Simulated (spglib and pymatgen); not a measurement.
# CsMnO4: one structure

```cif
data_Cs4Mn4O16
_chemical_formula_sum 'Cs4 Mn4 O16'
_space_group_name_H-M_alt 'Pnma'
_space_group_IT_number 62
_space_group_name_Hall '-P 2ac 2n'
_cell_length_a 9.95472
_cell_length_b 5.78906
_cell_length_c 7.95345
_cell_angle_alpha 90.000
_cell_angle_beta 90.000
_cell_angle_gamma 90.000
loop_
_space_group_symop_operation_xyz
  'x, y, z'
  '-x, -y, -z'
  '-x+1/2, -y, z+1/2'
  'x+1/2, y, -z+1/2'
  'x+1/2, -y+1/2, -z+1/2'
  '-x+1/2, y+1/2, z+1/2'
  '-x, y+1/2, -z'
  'x, -y+1/2, z'
loop_
_atom_site_label
_atom_site_type_symbol
_atom_site_symmetry_multiplicity
_atom_site_Wyckoff_symbol
_atom_site_fract_x
_atom_site_fract_y
_atom_site_fract_z
_atom_site_occupancy
Cs1 Cs 4 c 0.18910 0.75000 0.15330 1
Mn1 Mn 4 c 0.44927 0.25000 0.20559 1
O1 O 8 d 0.42069 0.02433 0.31761 1
O2 O 4 c 0.35095 0.25000 0.04615 1
O3 O 4 c 0.10341 0.25000 0.35247 1
```

Task: Treat the ions as point charges Cs +1, Mn +7, O -2: what are the Madelung potentials and the lattice sum per formula unit?

Result: Ewald energy -376.66 eV per CsMnO4 (-36343 kJ/mol). Potentials: Cs (4c) -11.14 V, Mn (4c) -70.27 V, O (8d) 30.59 V, O (4c at 0.351, 0.250, 0.046) 31.61 V, O (4c at 0.103, 0.250, 0.352) 32.34 V (zero of potential: the cell average). This is the point-charge term alone, without repulsion, polarisation or covalency.

Structure: Materials Project mp-18994, relaxed with DFT. (spglib and pymatgen; tolerance 0.01 Å.)
